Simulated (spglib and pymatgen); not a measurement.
Space group I4/mmm (No. 139); a = 3.672 Å, b = 3.672 Å, c = 3.359 Å, α = 90.00°, β = 90.00°, γ = 90.00°

```
atom  site  symmetry       x       y       z
----  ----  --------  ------  ------  ------
Mg      2a     4/mmm  0.0000  0.0000  0.0000
```

Question: How many optical modes are there at Γ, of which symmetry, and which show in IR and Raman spectra?

Answer: Point group 4/mmm, 1 atom in the primitive cell, 3 modes. Γ = A2u + Eu. Acoustic: A2u + Eu. IR active: none. Raman active: none. Silent: none. (Labels as in phonopy's character tables, standard setting.)

The structure is the DFT-relaxed one (GGA, GGA+U or r2SCAN) of Materials Project entry mp-1056351. (spglib and pymatgen; tolerance 0.01 Å.)
